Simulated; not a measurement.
Checking a run of the unnamed code on TiB2 (P1, 3 atoms in the cell). The aim is a self-consistent single point with DFT, PBE, plane waves, PAW files.

Input:

Input for a build of the unnamed code from before 0.2:
```yaml
# TiB2
crystal:
  lattice:
    - [3.02593000, 0.00000000, 0.00000000]
    - [-1.51296500, 2.62053200, 0.00000000]
    - [0.00000000, 0.00000000, 3.22877000]
  atoms:
    - { symbol: Ti, position_ang: [0.02763431, -0.00795331, -0.00069741] }
    - { symbol: B, position_ang: [-0.00769040, 1.73538180, 1.61286425] }
    - { symbol: B, position_ang: [1.49301958, 0.89310613, 1.61660316] }
basis:
  ecutwfc: 40
kpoints:
  mp_grid: { grid: [12, 12, 10] }
hamiltonian:
  xc: pbe
  pseudopotentials: { paw: { folder: ./paw }, kind: paw }
scf:
  occupations: { method: gaussian, width: 0.05 }
output:
  forces: true
  eigenvalues: true
  stress: true
```

Output (repeated stretches shortened):

```
WARN basis.ecutwfc = 40 eV is below the records' recommended cutoff, and the density's cutoff is lower with it unless basis.ecutrho_ratio is high enough to …
Pseudopotentials: kind: paw
Pseudopotential: Ti, paw, valence charge 12
Pseudopotential: B, paw, valence charge 3
Crystal: 3 atoms, lattice volume = 25.603 Å³
Basis set: ecut = 40 eV, 21 PW (Γ), exchange–correlation on 16×16×16 points (8 copies of the dense FFT grid, shifted against one another)
Bands: 10, of which v1, the nominal top of the filled ones, is band 9 counted from 1 (8 counted from 0)
Symmetry: 1 space group operations
Space group: P1 (ITA 1), of the structure as read, at distance tolerance 2.9e-5 Å
k-points: 724 of 1440 (time reversal used)
Initial density: superposition of atomic densities (chi_scale 0.1, normalization cell, long waves kept (reshape's long-wave potential 0.00 eV rms))
Initial wavefunctions: pseudopotential atomic-orbital guess
Eigensolver: davidson
Functional: x = pbe(κ = 0.804, μ = 0.2195149727645171), c = pbe(β = 0.06672455060314922)
SCF iter   1: F=—  HF=-2602.601575 eV  |F-HF|=—  |Δ(HF+E_count)|=         —  Δρ=1.03e0  dr2=2.45e2  ethr=3.10e-3  ⟨swp⟩=1.0  Hψ=10670  notcnv=0
all-band conjugate gradients solve this SCF's bands
preconditioner: auto → none
SCF iter   2: F=—  HF=-2501.729553 eV  |F-HF|=—  |Δ(HF+E_count)|=    1.01e2  Δρ=6.99e-1  dr2=1.23e2  ethr=3.10e-3  ⟨swp⟩=1.0  Hψ=10697  notcnv=0
   [... lines left out ...]
SCF iter   8: F=-2397.753688 eV  HF=-2397.753688 eV  |F-HF|=1.26e-8  |Δ(HF+E_count)|=   1.22e-7  Δρ=1.42e-5  dr2=3.03e-8  ethr=5.56e-10  ⟨swp⟩=3.0  Hψ=19637  notcnv=0
the bands leave out some 2.042e-3 electrons a cell, over the threshold 1e-3 (scf.eigensolver.empty_state_threshold) …
scf.n_bands, left out: 10 bands are too few, as the levels above may hold too much charge (the free energy left out is about 2.6e-3 eV a cell) …
SCF 1 converged in 8 iterations: F = -2397.753688 eV  dr2 = 3.03e-8
Free energy (F): -2397.753688 eV
Internal energy: -2397.752972 eV  (E = F + TS)
E sigma→0 (E₀):  -2397.753330 eV
Entropy (-TS):   -0.000715 eV (-0.238 meV/atom)
Fermi energy:    24.098734 eV
--- Forces (eV/Å), atoms counted from 1 ---
  atom   1  Ti    -1.87922602     0.55749790     0.04928100
  atom   2  B      0.36594030     1.09446050    -0.00042343
  atom   3  B      1.51261012    -1.65170759    -0.04895229
--- Stress (GPa, compression-positive) ---
    -1858.319123      -1.548378      -0.064704
       -1.548378   -1865.234375       0.023149
       -0.064704       0.023149   -1871.294796
  P = ⅓ Tr σ = -1864.9494 GPa (-18649.494 kbar)
  The stress holds no Pulay correction (an occupied level lies too near the plane-wave cutoff): it is that at fixed plane waves, as pw.x and ABINIT print it
```

### Question
Can these results be used? Check the input.

### Answer
The run is not sound. The fault is this: a cutoff meant in Ry typed as a bare number, read as eV. A bare number is read in the key's own unit, and eV, Ry (13.6 eV) and Ha (27.2 eV) lie far apart, so the setting ends up far from the one that was meant. To fix it, convert the value to the unit that the key expects. The run converged in 8 iterations without an error; against the sound input the free energy goes up by 139 eV/atom, the pressure goes from 1.06 to -1865 GPa and the largest force goes from 0.721 to 2.240 eV/Å.

The sound input it was made from differs as follows (other fixes are possible):
```diff
-basis:
-  ecutwfc: 40
```

With that input, the run converged in 7 iterations: free energy E − TS (on the zero of these files) -2814.6754 eV; Fermi level (on the code's own zero) 15.16 eV; pressure 1.06 GPa; largest force (vector length) 0.721 eV/Å (DFT, PBE, plane waves, PAW files).

On the sound input: the starting cell comes from a database of computed structures (which also holds hypothetical and non-ambient phases and stackings), without a prior relaxation at this level. Its atoms were displaced at random from the sites of space group no. 191. Spin polarisation is off. The unnamed code's pressure includes its estimate of the finite-basis (Pulay) stress.
